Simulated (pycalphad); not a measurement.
All values are pycalphad results on the COST 507 light-alloy database (1999) (1 atm), not direct measurements. No gas phase is included, though pure Mg would boil below 1650 K. The database dates from 1999; later assessments differ in places, in temperatures and in the compounds included. The system is extrapolated from its subsystems; higher-order compounds may be missing. Kinetics are ignored, which matters at the lower temperatures.

How does the equilibrium phase assembly of Al-0.52Mn-0.82Mg-8.72Cr (at.%) change on cooling from 1650 K to 350 K?


| T (K) | phases above | phases below |
|---|---|---|
| 1251.8 | liquid | AL4CR + liquid |
| 1199.9 | AL4CR + liquid | AL11CR2 + AL4CR + liquid |
| 1197.3 | AL11CR2 + AL4CR + liquid | AL11CR2 + liquid |
| 1015.8 | AL11CR2 + liquid | AL11CR2 + AL13CR2 + liquid |
| 1008.3 | AL11CR2 + AL13CR2 + liquid | AL13CR2 + liquid |
| 959.2 | AL13CR2 + liquid | AL13CR2 + AL6MN + liquid |
| 921.2 | AL13CR2 + AL6MN + liquid | AL13CR2 + AL6MN + fcc + liquid |
| 895.2 | AL13CR2 + AL6MN + fcc + liquid | AL13CR2 + AL6MN + fcc |
| 455.3 | AL13CR2 + AL6MN + fcc | AL12MN + AL13CR2 + AL6MN + fcc |
| 437 ± 4 | AL12MN + AL13CR2 + AL6MN + fcc | AL12MN + AL13CR2 + ALMG_BETA + fcc |
Changes were sought between steps of 25 K, so a narrower field can be missed.

Database names, with the compositions (at.%) that they take in these runs: AL4CR: Al 80 Cr 20; AL11CR2: Al 85 Cr 15; AL13CR2: Al 87 Cr 13; AL6MN: Al 86 Mn 14; AL12MN: Al 92 Mn 8; ALMG_BETA: Al 61 Mg 39.
